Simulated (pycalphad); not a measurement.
Computed with pycalphad from the COST 507 light-alloy database (1999), at 1 atm. The data set is of 1999 and partly superseded. Amounts are mole fractions of atoms. Diffusion is slow at the low end, where real alloys seldom reach equilibrium.

Question: Give the equilibrium state of Al-5.09Mn-1.44Mg (at.%) at 375 K.

Answer: AL12MN, fraction 0.662, with 7.7 Mn, no Mg at.%; fcc, fraction 0.313, with <0.01 Mn, 1.5 Mg at.%; ALMG_BETA, fraction 0.025, with no Mn, 38.9 Mg at.%.

Question: Give the equilibrium state of Al-5.09Mn-1.44Mg (at.%) at 450 K.

Answer: 
```
T = 450.00 K, P = 101325 Pa, N = 1 mol of atoms
G = -18957 J/mol, H = -2351 J/mol, S = 36.90 J/(mol K)  (SER reference)
chemical potentials (J/mol): Al -13666, Mn -115259, Mg -21999
phase             fraction      x(Al)      x(Mn)      x(Mg)
FCC_A1              0.5292     0.9728   2.95e-07     0.0272
AL12MN              0.2480     0.9231     0.0769       none
AL6MN               0.2227     0.8571     0.1429       none
```

Database names, with the compositions (at.%) that they take in these runs: AL6MN: Al 86 Mn 14; AL12MN: Al 92 Mn 8; ALMG_BETA: Al 61 Mg 39. FCC_A1 is fcc. An entry "none" or "no" means that the model of the phase leaves that element out.
